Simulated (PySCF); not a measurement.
Gas-phase reaction: InH + 2 HF = InH₃ + 2 F

Computed with PySCF (xtb for GFN2) and rigid-rotor harmonic-oscillator thermochemistry at 1 bar. † marks an energy on the PBE0/def2-TZVP geometry and frequencies; other levels use their own. MP2 and CCSD(T) freeze the core. Open shells (unrestricted): F (multiplicity 2, electronic degeneracy 6); the rest are closed-shell singlets. GFN2 has no spin-polarisation term. Spin-orbit splitting is ignored; it lowers the true energy and changes the entropy of F. B3LYP is the form with VWN-RPA correlation. In: scalar-relativistic def2 core potential, no spin-orbit coupling. InH, InH₃: computed as isolated molecules; such fragments, hydroxides, amides, oligomers or adducts are transient or little studied in the gas. MP2 isn't extrapolated to the basis-set limit; its ΔH°(298 K) is 654.8 kJ in def2-SVP and 734.0 kJ in def2-TZVPP. CCSD(T) isn't extrapolated to the basis-set limit; its ΔH°(298 K) is 617.0 kJ in def2-SVP and 672.0 kJ in def2-TZVPP. The harmonic model lacks anharmonicity and excited electronic states, which grow with temperature; levels with a mode under 35 cm⁻¹ are left out.

ΔH° and ΔS° at 298 K: B3LYP/def2-TZVP† 677 kJ, -5 J/K; CCSD(T)/def2-TZVPP† 672 kJ, -5 J/K; GFN2-xTB 617 kJ, -6 J/K; HF/def2-TZVP† 420 kJ, -5 J/K; MP2/def2-TZVPP† 734 kJ, -5 J/K.

Q: With the heat capacities included, give log10 K (1 bar) at 600, 1400, 1800, 2000, 2500 K from B3LYP/def2-TZVP†, CCSD(T)/def2-TZVPP†, GFN2-xTB, HF/def2-TZVP†, MP2/def2-TZVPP†.

A: 
```
T (K)  B3LYP/def2-TZVP†  CCSD(T)/def2-TZVPP†  GFN2-xTB  HF/def2-TZVP†  MP2/def2-TZVPP†
-----  ----------------  -------------------  --------  -------------  ---------------
600               -59.2                -58.7     -54.0          -36.8            -64.1
1400              -25.2                -25.0     -22.9          -15.6            -27.3
1800              -19.4                -19.2     -17.7          -11.9            -21.0
2000              -17.4                -17.2     -15.8          -10.6            -18.8
2500              -13.7                -13.5     -12.4           -8.3            -14.8
```
